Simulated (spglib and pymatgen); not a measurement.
**Cd(Mo$_{3}$S$_{4}$)$_{2}$ structure problem**

```
Cd(Mo3S4)2
1.0
    4.74377     2.73881     3.62329
   -4.74377     2.73881     3.62329
    0.00000    -5.47763     3.62329
Cd Mo S
1 6 8
Direct
  0.00000   0.00000   0.00000
  0.59059   0.44649   0.77993
  0.40941   0.55351   0.22007
  0.77993   0.59059   0.44649
  0.22007   0.40941   0.55351
  0.44649   0.77993   0.59059
  0.55351   0.22007   0.40941
  0.77376   0.77376   0.77376
  0.22624   0.22624   0.22624
  0.61975   0.86795   0.27333
  0.38025   0.13205   0.72667
  0.27333   0.61975   0.86795
  0.72667   0.38025   0.13205
  0.86795   0.27333   0.61975
  0.13205   0.72667   0.38025
```

Task: Compute the reciprocal basis b1, b2, b3 (a_i·b_j = 2π δ_ij).

Result: rows in 1/Å:
```
 0.6623   0.3824   0.5780
-0.6623   0.3824   0.5780
 0.0000  -0.7647   0.5780
```

Zone volume 0.8782 Å⁻³.

Task: How many irreducible k-points remain of a Γ-centred 4×4×4 mesh, with time reversal?

Result: 14 of 64.

Coordinates from mp-1104677 of the Materials Project (computed, not measured). Worked out with spglib and pymatgen to 0.01 Å.
